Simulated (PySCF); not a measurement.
Gas-phase reaction: C₂Cl₄ = 2 CCl + 2 Cl

Energies from PySCF (xtb for GFN2), thermal terms from the rigid-rotor harmonic-oscillator model, ideal gas at 1 bar. 'Table' is the NASA 1993 thermochemical table (part measured, part estimated). After a fit of one offset per element over all species, the range-separated, M06-2X, PBE0/def2-QZVP and CCSD(T)/def2-TZVPP enthalpies, where run, lie to one side of the table for CCl (-67 kJ/mol): a fault of the table's entry, another state or a shared error of the levels is possible; this was not checked at source. † marks an energy on the PBE0/def2-TZVP geometry and frequencies; other levels use their own. CCSD(T) freezes the core. Open shells (unrestricted): CCl (multiplicity 2), Cl (multiplicity 2); the rest are closed-shell singlets. GFN2 has no spin-polarisation term. Spin-orbit splitting is ignored; it lowers the true energy and changes the entropy of CCl, Cl. For this reaction the table lies outside the span of B3LYP, CCSD(T), M06-2X, MP2, PBE0, r2SCAN, ωB97M-V, ωB97X-V in their largest bases here; which side is off was not settled. CCSD(T) isn't extrapolated to the basis-set limit. The table's entry may be an old estimate for C₂Cl₄, CCl (not checked at source).

```csv
level,"ΔH°(298 K), kJ"
table,1258.9
BLYP/def2-TZVP†,1040.7
CCSD(T)/def2-SVP†,…
CCSD(T)/def2-TZVPP†,1088.1
GFN2-xTB,1286.7
M06-2X/def2-TZVP†,…
PBE/def2-TZVP†,…
PBE0/def2-TZVP,…
LDA/def2-TZVP†,1397.3
ωB97M-V/def2-TZVP†,1138.5
ωB97X-V/def2-TZVP†,1131.7
```

**Question.** Fill in the missing entries.

**Answer.** 
- CCSD(T)/def2-SVP†, ΔH°(298 K), kJ: 1065.8
- M06-2X/def2-TZVP†, ΔH°(298 K), kJ: 1147.2
- PBE/def2-TZVP†, ΔH°(298 K), kJ: 1160.9
- PBE0/def2-TZVP, ΔH°(298 K), kJ: 1144.2
